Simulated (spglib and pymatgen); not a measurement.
The cell below is in an arbitrary setting: basis, origin, orientation and order of atoms are not standard.

```
CELL_PARAMETERS angstrom
    -10.22331    -3.50346    -3.84477
     -6.81109    -5.96737    -1.36750
      4.05338     6.19434     5.39173
ATOMIC_POSITIONS crystal
  Eu 0.03257 0.21553 0.57927
  Eu 0.53257 0.21553 0.07927
  Eu 0.20073 0.37921 0.24743
  Eu 0.86441 0.05185 0.91111
  O  0.03257 0.71553 0.07927
  Sb 0.67038 0.43991 0.71708
  Sb 0.39476 0.99115 0.44146
```

### Question
Find the space group, the conventional cell and the occupied Wyckoff positions.

### Answer
Tetragonal, point group 4/mmm, Pearson symbol tI14; the primitive cell holds 7 atoms. Sites, in one of the equivalent choices of origin:

Space group I4/mmm (No. 139); a = 4.8838 Å, b = 4.8838 Å, c = 16.9641 Å, α = 90.00°, β = 90.00°, γ = 90.00°

```tsv
atom	site	symmetry	x	y	z
Eu	4c	mmm.	0.0000	0.5000	0.0000
Eu	4e	4mm	0.0000	0.0000	0.1682
Sb	4e	4mm	0.0000	0.0000	0.3622
O	2a	4/mmm	0.0000	0.0000	0.0000
```

Structure: Materials Project mp-1078192, relaxed with DFT. (spglib and pymatgen; tolerance 0.01 Å.)
